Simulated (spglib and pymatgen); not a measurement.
## Sc$_{11}$Ru$_{4}$ structure problem

An unreduced description of a crystal follows.

```cif
data_Ru8Sc22
_chemical_formula_sum 'Ru8 Sc22'
_space_group_name_H-M_alt 'P 1'
_space_group_IT_number 1
_cell_length_a 16.36058
_cell_length_b 23.13736
_cell_length_c 9.44579
_cell_angle_alpha 90.000
_cell_angle_beta 106.779
_cell_angle_gamma 19.471
loop_
_space_group_symop_operation_xyz
  'x, y, z'
loop_
_atom_site_label
_atom_site_type_symbol
_atom_site_fract_x
_atom_site_fract_y
_atom_site_fract_z
_atom_site_occupancy
Ru1 Ru 0.17110 0.10250 0.15078 1
Ru2 Ru 0.17110 0.60250 0.65078 1
Ru3 Ru 0.67110 0.10250 0.15078 1
Ru4 Ru 0.67110 0.60250 0.15078 1
Ru5 Ru 0.67110 0.10250 0.65078 1
Ru6 Ru 0.67110 0.60250 0.65078 1
Ru7 Ru 0.17110 0.60250 0.15078 1
Ru8 Ru 0.17110 0.10250 0.65078 1
Sc1 Sc 0.54702 0.07056 0.52670 1
Sc2 Sc 0.70530 0.45185 0.15078 1
Sc3 Sc 0.17110 0.44648 0.15078 1
Sc4 Sc 0.54702 0.07056 0.15078 1
Sc5 Sc 0.10270 0.52025 0.61658 1
Sc6 Sc 0.77580 0.80015 0.75548 1
Sc7 Sc 0.17110 0.75852 0.15078 1
Sc8 Sc 0.63690 0.75315 0.15078 1
Sc9 Sc 0.63690 0.75315 0.61658 1
Sc10 Sc 0.56640 0.40485 0.15078 1
Sc11 Sc 0.70530 0.45185 0.68498 1
Sc12 Sc 0.23950 0.68475 0.68498 1
Sc13 Sc 0.38050 0.19545 0.75548 1
Sc14 Sc 0.92294 0.38260 0.52670 1
Sc15 Sc 0.17110 0.98605 0.15078 1
Sc16 Sc 0.79518 0.13444 0.77486 1
Sc17 Sc 0.41926 0.82240 0.77486 1
Sc18 Sc 0.79518 0.13444 0.15078 1
Sc19 Sc 0.17110 0.21895 0.15078 1
Sc20 Sc 0.56640 0.40485 0.54608 1
Sc21 Sc 0.77580 0.80015 0.15078 1
Sc22 Sc 0.96170 0.00955 0.54608 1
```

What is the symmetry of this crystal? Give space group, standard cell and sites.

Cubic, point group m-3m, Pearson symbol cF120; the primitive cell holds 30 atoms. Sites, in one of the equivalent choices of origin:

Space group Fm-3m (No. 225); a = b = c = 13.3584 Å, α = β = γ = 90.00°

```tsv
atom	site	symmetry	x	y	z
Sc	24e	4m.m	0.0000	0.0000	0.1976
Sc	32f	.3m	0.6165	0.6165	0.6165
Sc	32f	.3m	0.1560	0.1560	0.1560
Ru	4a	m-3m	0.0000	0.0000	0.0000
Ru	4b	m-3m	0.5000	0.5000	0.5000
Ru	24d	m.mm	0.0000	0.2500	0.2500
```

Structure: Materials Project mp-1194143, relaxed with DFT. By spglib and pymatgen, symprec 0.01 Å.
